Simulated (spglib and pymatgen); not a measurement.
Film: Mn3SnH, Pm-3m (No. 221), a = b = c = 4.0039 Å, α = β = γ = 90.00°.

Substrate: Pt, Fm-3m (No. 225), a = b = c = 3.9432 Å, α = β = γ = 90.00°; face (111).

Problem. Find a small coincidence cell for low-index faces of Mn3SnH on Pt (111), and its misfit.

Solution. Several could match; the one computed here: lattice matching after Zur and McGill, cells up to 250 Å², about 3 % in length and 1 % in angle, strain as put on the film; geometry alone, chemistry at the interface ignored.

| film face | film meshes | substrate meshes | area (Å²) | side 1 (Å) | side 2 (Å) | angle (°) | strain 1 (%) | strain 2 (%) |
|---|---|---|---|---|---|---|---|---|
| (001) | 5 | 12 | 80.8 | 5.58 | 14.75 | 79.1 | -1.5 | +2.2 |
| (110) | 6 | 20 | 134.7 | 9.66 | 13.94 | 90.0 | -1.5 | +0.5 |
| (111) | 1 | 4 | 26.9 | 5.58 | 5.58 | 60.0 | -1.5 | -1.5 |
| (211) | 5 | 28 | 188.5 | 5.58 | 33.81 | 90.0 | -1.5 | -2.5 |

Pt: The structure is the DFT-relaxed one (GGA, GGA+U or r2SCAN) of Materials Project entry mp-126.

The structure is the DFT-relaxed one (GGA, GGA+U or r2SCAN) of Materials Project entry mp-1210555. Worked out with spglib and pymatgen to 0.01 Å.
